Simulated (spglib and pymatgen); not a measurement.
Space group C2/c (No. 15); a = 10.067 Å, b = 5.863 Å, c = 15.004 Å, α = 90.00°, β = 90.47°, γ = 90.00°

```
atom  site  symmetry       x       y       z
----  ----  --------  ------  ------  ------
K       4e         2  0.0000  0.0538  0.7500
K       8f         1  0.3272  0.0249  0.5888
Na      4a        -1  0.0000  0.0000  0.0000
Se      8f         1  0.1638  0.4822  0.1351
O       8f         1  0.3147  0.4597  0.0923
O       8f         1  0.0827  0.2404  0.1173
O       8f         1  0.0855  0.6898  0.0804
O       8f         1  0.3273  0.0499  0.2590
```

Question: Which lines does a powder of this crystal give with Co Kα radiation (λ = 1.79026 Å)?

Answer: Simulated powder pattern, Co Kα, λ = 1.79026 Å (kinematic, ideal powder, no thermal factors, no anomalous dispersion; the 30 strongest lines at most, above 1 %, up to 2θ = 90°):

```json
[
 {"2θ (°)": "20.35", "I/Imax (%)": "21", "hkl": "(110)"},
 {"2θ (°)": "20.49", "I/Imax (%)": "9.4", "hkl": "(200)"},
 {"2θ (°)": "24.57", "I/Imax (%)": "36", "hkl": "(-1 1 2)"},
 {"2θ (°)": "24.64", "I/Imax (%)": "16", "hkl": "(-2 0 2)"},
 {"2θ (°)": "24.67", "I/Imax (%)": "28", "hkl": "(112)"},
 {"2θ (°)": "24.83", "I/Imax (%)": "21", "hkl": "(202)"},
 {"2θ (°)": "27.61", "I/Imax (%)": "34", "hkl": "(004)"},
 {"2θ (°)": "34.47", "I/Imax (%)": "55", "hkl": "(-1 1 4)"},
 {"2θ (°)": "34.62", "I/Imax (%)": "6.8", "hkl": "(114)"},
 {"2θ (°)": "34.77", "I/Imax (%)": "28", "hkl": "(204)"},
 {"2θ (°)": "35.56", "I/Imax (%)": "46", "hkl": "(020)"},
 {"2θ (°)": "35.80", "I/Imax (%)": "100", "hkl": "(310)"},
 {"2θ (°)": "41.38", "I/Imax (%)": "11", "hkl": "(220)"},
 {"2θ (°)": "41.95", "I/Imax (%)": "6.9", "hkl": "(006)"},
 {"2θ (°)": "45.63", "I/Imax (%)": "5.2", "hkl": "(-3 1 4)"},
 {"2θ (°)": "46.97", "I/Imax (%)": "6.6", "hkl": "(-1 1 6)"},
 {"2θ (°)": "47.14", "I/Imax (%)": "5.6", "hkl": "(116)"},
 {"2θ (°)": "50.51", "I/Imax (%)": "22", "hkl": "(-4 0 4)"},
 {"2θ (°)": "50.58", "I/Imax (%)": "36", "hkl": "(224)"},
 {"2θ (°)": "57.02", "I/Imax (%)": "6.7", "hkl": "(008)"},
 {"2θ (°)": "63.16", "I/Imax (%)": "8.4", "hkl": "(-1 3 4)"},
 {"2θ (°)": "63.29", "I/Imax (%)": "9.7", "hkl": "(-4 2 4)"},
 {"2θ (°)": "63.85", "I/Imax (%)": "7.9", "hkl": "(514)"},
 {"2θ (°)": "64.01", "I/Imax (%)": "13", "hkl": "(330)"},
 {"2θ (°)": "64.48", "I/Imax (%)": "8.1", "hkl": "(600)"},
 {"2θ (°)": "68.92", "I/Imax (%)": "6.8", "hkl": "(-3 1 8)"},
 {"2θ (°)": "69.43", "I/Imax (%)": "6.5", "hkl": "(318)"},
 {"2θ (°)": "75.28", "I/Imax (%)": "5.1", "hkl": "(040)"},
 {"2θ (°)": "75.86", "I/Imax (%)": "16", "hkl": "(620)"},
 {"2θ (°)": "86.01", "I/Imax (%)": "5.2", "hkl": "(-7 1 4)"}
]
```

Structure: Materials Project mp-17839, relaxed with DFT. By spglib and pymatgen, symprec 0.01 Å.
